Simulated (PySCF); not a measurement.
Gas-phase reaction: 2 ZrOCl₂ + 2 H₂ + O₂ → 2 ZrCl₂(OH)₂

Energies from PySCF, thermal terms from the rigid-rotor harmonic-oscillator model, ideal gas at 1 bar. † marks an energy on the PBE0/def2-TZVP geometry and frequencies; other levels use their own. CCSD(T) freezes the core. Open shells (unrestricted): O₂ (multiplicity 3); the rest are closed-shell singlets. Zr: scalar-relativistic def2 core potential, no spin-orbit coupling. ZrOCl₂, ZrCl₂(OH)₂: computed as isolated molecules; such fragments, hydroxides, amides, oligomers or adducts are transient or little studied in the gas. CCSD(T) isn't extrapolated to the basis-set limit. Warning, large T1 diagnostic: ZrOCl₂ (CCSD(T)/def2-SVP†).

```tsv
level	ΔH°(298 K), kJ
CCSD(T)/def2-SVP†	-1024
CCSD(T)/def2-TZVPP†	-1024
HF/def2-TZVP†	___
M06-2X/def2-TZVP†	-1047
PBE/def2-SVP	___
PBE/def2-TZVP†	-946
PBE0/def2-QZVP†	___
PBE0/def2-SVP†	___
PBE0/def2-TZVP	-1001
LDA/def2-TZVP†	-1109
```

Problem. Complete the blanks.

Solution. 
- HF/def2-TZVP†, ΔH°(298 K), kJ: -1032
- PBE/def2-SVP, ΔH°(298 K), kJ: -972
- PBE0/def2-QZVP†, ΔH°(298 K), kJ: -1014
- PBE0/def2-SVP†, ΔH°(298 K), kJ: -1034
